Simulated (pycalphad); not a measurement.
Source of the numbers: pycalphad with the COST 507 light-alloy database (1999); pressure 1 atm. The data set is of 1999 and partly superseded. Amounts are mole fractions of atoms.

Compare equilibrium and Scheil-Gulliver solidification of Al-60.99Zn (wt.%).

Both start at the liquidus, 814 K. In full equilibrium the last liquid goes at 719 K (range 95 K), and at 700 K the alloy holds FCC_A1. With no diffusion in the solid (Scheil-Gulliver, steps of 2 K) the liquid lasts to an invariant point at 654 K (range 160 K), where the last 0.20 of it freezes; the solid then holds FCC_A1 0.86, HCP_ZN 0.14.

```csv
"last step ahead of the change, T (K)",liquid left there,liquid composition there (wt.%),solids forming below it
814,1.00,61.0 Zn,FCC_A1
654,0.20,94.8 Zn,FCC_A1 + HCP_ZN
```
Solids once formed stay as they are in this model, so peritectic reactions do not proceed; the changes are located to one step.

FCC_A1 is fcc; HCP_ZN is hcp (Zn).
